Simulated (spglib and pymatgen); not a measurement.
Space group P4/mnc (No. 128); a = 10.925 Å, b = 10.925 Å, c = 5.467 Å, α = 90.00°, β = 90.00°, γ = 90.00°

```csv
atom,site,symmetry,x,y,z
Er,8h,m..,0.2375,0.0783,0.0000
Si,8g,..2,0.1721,0.3279,0.2500
Si,4e,4..,0.0000,0.0000,0.2436
Si,8h,m..,0.4726,0.1862,0.0000
Re,8h,m..,0.3525,0.3755,0.0000
Re,4d,2.22,0.0000,0.5000,0.2500
```

**Question.** List all atoms of the conventional cell.

**Answer.** 40 atoms, in fractional coordinates:

```csv
atom,x,y,z
Er,0.0783,0.7625,0.0000
Er,0.2375,0.0783,0.0000
Er,0.2625,0.5783,0.5000
Er,0.4217,0.2625,0.5000
Er,0.5783,0.7375,0.5000
Er,0.7375,0.4217,0.5000
Er,0.7625,0.9217,0.0000
Er,0.9217,0.2375,0.0000
Si,0.1721,0.3279,0.2500
Si,0.1721,0.3279,0.7500
Si,0.3279,0.8279,0.2500
Si,0.3279,0.8279,0.7500
Si,0.6721,0.1721,0.2500
Si,0.6721,0.1721,0.7500
Si,0.8279,0.6721,0.2500
Si,0.8279,0.6721,0.7500
Si,0.0000,0.0000,0.2436
Si,0.0000,0.0000,0.7564
Si,0.5000,0.5000,0.2564
Si,0.5000,0.5000,0.7436
Si,0.0274,0.6862,0.5000
Si,0.1862,0.5274,0.0000
Si,0.3138,0.0274,0.5000
Si,0.4726,0.1862,0.0000
Si,0.5274,0.8138,0.0000
Si,0.6862,0.9726,0.5000
Si,0.8138,0.4726,0.0000
Si,0.9726,0.3138,0.5000
Re,0.1245,0.1475,0.5000
Re,0.1475,0.8755,0.5000
Re,0.3525,0.3755,0.0000
Re,0.3755,0.6475,0.0000
Re,0.6245,0.3525,0.0000
Re,0.6475,0.6245,0.0000
Re,0.8525,0.1245,0.5000
Re,0.8755,0.8525,0.5000
Re,0.0000,0.5000,0.2500
Re,0.0000,0.5000,0.7500
Re,0.5000,0.0000,0.2500
Re,0.5000,0.0000,0.7500
```

Coordinates from mp-1204807 of the Materials Project (computed, not measured). (spglib and pymatgen; tolerance 0.01 Å.)
